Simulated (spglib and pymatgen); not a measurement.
Simulated powder pattern, Cu Kα, λ = 1.54184 Å (kinematic, ideal powder, no thermal factors, no anomalous dispersion; the 14 strongest lines at most, above 1 %, up to 2θ = 90°):

| 2θ (°) | I/Imax (%) |
|---|---|
| 30.79 | 28 |
| 32.68 | 15 |
| 34.36 | 36 |
| 39.96 | 29 |
| 40.18 | 7.2 |
| 40.67 | 100 |
| 42.96 | 21 |
| 44.41 | 9.9 |
| 59.33 | 8.4 |
| 62.06 | 9.8 |
| 64.14 | 7.8 |
| 65.83 | 23 |
| 72.43 | 19 |
| 88.07 | 14 |

Task: To which candidate does the pattern belong?
A) Ce3Cu3Sb4, I-43d (No. 220), a = b = c = 9.7269 Å, α = β = γ = 90.00°
B) ZnCuF5, P2₁/c (No. 14), a = 4.9786 Å, b = 9.5893 Å, c = 7.1109 Å, α = γ = 90.00°, β = 109.39°
C) Ce2Zn2Cu5, R-3m, hexagonal axes (No. 166), a = b = 5.2196 Å, c = 37.8954 Å, α = β = 90.00°, γ = 120.00°
D) Zr3ZnCu2, Fd-3m, origin choice 1 (No. 227), a = b = c = 11.9619 Å, α = β = γ = 90.00°

Result: C, Ce2Zn2Cu5, R-3m, hexagonal axes (No. 166), a = b = 5.2196 Å, c = 37.8954 Å, α = β = 90.00°, γ = 120.00°

Other candidates: Ce3Cu3Sb4, DFT-relaxed, Materials Project mp-1189165; Zr3ZnCu2, DFT-relaxed, Materials Project mp-1192282; ZnCuF5, DFT-relaxed, Materials Project mp-1369804.

Coordinates from mp-640899 of the Materials Project (computed, not measured). Worked out with spglib and pymatgen to 0.01 Å.
